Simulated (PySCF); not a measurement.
Si(CCH)2(H)(OH) (C4H4OSi), SMILES C#C[SiH](O)C#C.

Coordinates come from a TPSSh-D3(BJ)/def2-SVP optimisation. This is a generated structure with no PubChem entry under its InChIKey; it may be hypothetical. One conformer was computed; it need not be the lowest.

Level of theory: TPSSh-D3(BJ)/def2-SVP (PySCF).

Frequencies are harmonic and unscaled.

| mode | ν (cm⁻¹) | IR (km/mol) | Raman (Å⁴/amu) | depolarisation | moving atoms (share of kinetic energy) |
|---|---|---|---|---|---|
| 1 | 93 | 1.1 | 14.0 | 0.74 | C 67 %, H 17 %, Si 10 % |
| 2 | 138 | 14.3 | 9.4 | 0.75 | H 40 %, C 28 %, O 27 % |
| 3 | 146 | 1.3 | 6.5 | 0.74 | C 46 %, O 20 %, H 19 %, Si 15 % |
| 4 | 222 | 19.7 | 3.5 | 0.75 | C 58 %, H 34 % |
| 5 | 249 | 53.7 | 5.2 | 0.75 | C 53 %, H 44 % |
| 6 | 358 | 72.6 | 2.5 | 0.75 | C 56 %, O 28 %, H 13 % |
| 7 | 386 | 41.0 | 6.2 | 0.64 | C 78 %, H 10 % |
| 8 | 415 | 58.5 | 3.3 | 0.63 | C 66 %, Si 17 %, H 11 % |
| 9 | 595 | 39.9 | 7.6 | 0.10 | C 55 %, Si 33 % |
| 10 | 664 | 117.5 | 2.3 | 0.75 | Si 45 %, C 43 %, H 12 % |
| 11 | 728 | 22.2 | 0.7 | 0.75 | H 76 %, C 24 % |
| 12 | 729 | 38.2 | 2.8 | 0.73 | H 76 %, C 23 % |
| 13 | 741 | 1.3 | 2.5 | 0.75 | H 76 %, C 24 % |
| 14 | 741 | 56.4 | 1.4 | 0.75 | H 76 %, C 24 % |
| 15 | 791 | 73.6 | 1.2 | 0.41 | H 74 %, O 23 % |
| 16 | 824 | 260.6 | 7.1 | 0.75 | H 83 %, Si 13 % |
| 17 | 886 | 330.6 | 11.1 | 0.45 | H 75 %, Si 15 %, O 10 % |
| 18 | 915 | 36.8 | 6.3 | 0.35 | O 37 %, Si 33 %, H 29 % |
| 19 | 2135 | 30.9 | 240.5 | 0.14 | C 90 %, H 9 % |
| 20 | 2135 | 74.1 | 77.7 | 0.75 | C 90 %, H 9 % |
| 21 | 2327 | 95.0 | 166.6 | 0.17 | H 97 % |
| 22 | 3456 | 57.9 | 33.6 | 0.75 | H 86 %, C 14 % |
| 23 | 3456 | 25.1 | 69.0 | 0.12 | H 86 %, C 14 % |
| 24 | 3834 | 90.9 | 87.1 | 0.26 | H 94 % |
